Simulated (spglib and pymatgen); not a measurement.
```yaml
crystal:
  lattice:
    - [-1.97755, 1.97755, 9.30937]
    - [1.97755, -1.97755, 9.30937]
    - [1.97755, 1.97755, -9.30937]
  atoms:
    - { symbol: Li, position: [0.75000, 0.25000, 0.50000] }
    - { symbol: Li, position: [0.25000, 0.75000, 0.50000] }
    - { symbol: Ca, position: [0.00000, 0.00000, 0.00000] }
    - { symbol: Ta, position: [0.61147, 0.61147, 0.00000] }
    - { symbol: Ta, position: [0.38853, 0.38853, 0.00000] }
    - { symbol: O, position: [0.59965, 0.09965, 0.50000] }
    - { symbol: O, position: [0.40035, 0.90035, 0.50000] }
    - { symbol: O, position: [0.09965, 0.59965, 0.50000] }
    - { symbol: O, position: [0.90035, 0.40035, 0.50000] }
    - { symbol: O, position: [0.28619, 0.28619, 0.00000] }
    - { symbol: O, position: [0.71381, 0.71381, 0.00000] }
    - { symbol: O, position: [0.50000, 0.50000, 0.00000] }
```

Give the reciprocal lattice vectors (with 2π) and the volume of the Brillouin zone.

rows in 1/Å:
```
0.0000  1.5886  0.3375
1.5886  0.0000  0.3375
1.5886  1.5886  0.0000
```

Zone volume 1.703 Å⁻³.

How many irreducible k-points remain of a Γ-centred 12×12×12 mesh, with time reversal?

163 of 1728.

The structure is the DFT-relaxed one (GGA, GGA+U or r2SCAN) of Materials Project entry mp-557861. Worked out with spglib and pymatgen to 0.01 Å.
